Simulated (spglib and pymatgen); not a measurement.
## Nd₂Ni₇P₄ in Pmn2₁

```cif
data_Nd4Ni14P8
_chemical_formula_sum 'Nd4 Ni14 P8'
_space_group_name_H-M_alt 'Pmn21'
_space_group_IT_number 31
_space_group_name_Hall 'P 2ac -2'
_cell_length_a 3.74115
_cell_length_b 9.18509
_cell_length_c 10.38834
_cell_angle_alpha 90.000
_cell_angle_beta 90.000
_cell_angle_gamma 90.000
loop_
_atom_site_label
_atom_site_type_symbol
_atom_site_symmetry_multiplicity
_atom_site_Wyckoff_symbol
_atom_site_fract_x
_atom_site_fract_y
_atom_site_fract_z
_atom_site_occupancy
Nd1 Nd 2 a 0.50000 0.43680 0.49980 1
Nd2 Nd 2 a 0.50000 0.06070 0.28320 1
Ni1 Ni 2 a 0.50000 0.30520 0.07430 1
Ni2 Ni 2 a 0.00000 0.25430 0.90220 1
Ni3 Ni 2 a 0.00000 0.58230 0.30410 1
Ni4 Ni 2 a 0.00000 0.93810 0.47900 1
Ni5 Ni 2 a 0.00000 0.31770 0.26040 1
Ni6 Ni 2 a 0.00000 0.27570 0.67190 1
Ni7 Ni 2 a 0.00000 0.90430 0.08600 1
P1 P 2 a 0.00000 0.81530 0.28810 1
P2 P 2 a 0.00000 0.18400 0.47280 1
P3 P 2 a 0.00000 0.15760 0.08870 1
P4 P 2 a 0.50000 0.47600 0.21710 1
```

Task: Describe the stacking of atomic layers parallel to (100) and the surface mesh of an ideal cut.

Result: Surface mesh 9.185 Å × 10.388 Å, angle 90.0°, area 95.42 Å². The stacking repeats (up to a lateral shift) every 3.741 Å. Layers (atoms within 0.1 Å grouped), per mesh:

```json
[
 {"layer": "1", "height (Å)": "0.00", "atoms": "Nd2 Ni7 P4", "gap to next (Å)": "1.87"},
 {"layer": "2", "height (Å)": "1.87", "atoms": "Nd2 Ni7 P4", "gap to next (Å)": "1.87"}
]
```

Structure: Materials Project mp-540986, relaxed with DFT. (spglib and pymatgen; tolerance 0.01 Å.)
